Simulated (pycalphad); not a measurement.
## Solubility of Cu in HCP_A3 Mg

CALPHAD calculation (pycalphad, COST 507 light-alloy database (1999)), 1 atm. The database dates from 1999; later assessments differ in places, in temperatures and in the compounds included. Kinetics are ignored, which matters at the lower temperatures.

Each column gives the Cu content (wt.%) of the matrix in two-phase equilibrium with that one phase alone, all others suspended, so the columns of phases that are not stable there are metastable solubilities; "dissolved" means that the alloy named is a single phase.

```
T (°C)  against CUMG2  against FCC_A1  stable phases of Mg-31.57Cu (wt.%)
------  -------------  --------------  ----------------------------------
77             8.8e-6         0.00081                      CUMG2 + HCP_A3
147           0.00017          0.0051                      CUMG2 + HCP_A3
207            0.0011           0.016                      CUMG2 + HCP_A3
277            0.0056           0.043                      CUMG2 + HCP_A3
347             0.020           0.093                      CUMG2 + HCP_A3
407             0.049            0.16                      CUMG2 + HCP_A3
477              0.11            0.26                      CUMG2 + HCP_A3
```

Question: Fit ln x(Cu) against 1/T for the solubility against CUMG2 (mole fractions, points under 5 at.%).

Answer: The slope gives Q ≈ 52 kJ per mole of dissolved Cu, with a prefactor of about 1.8; the line misses the points by up to 0.13 %.

Database names, with the compositions (at.%) that they take in these runs: CUMG2: Mg 67 Cu 33. FCC_A1 is fcc; HCP_A3 is hcp.
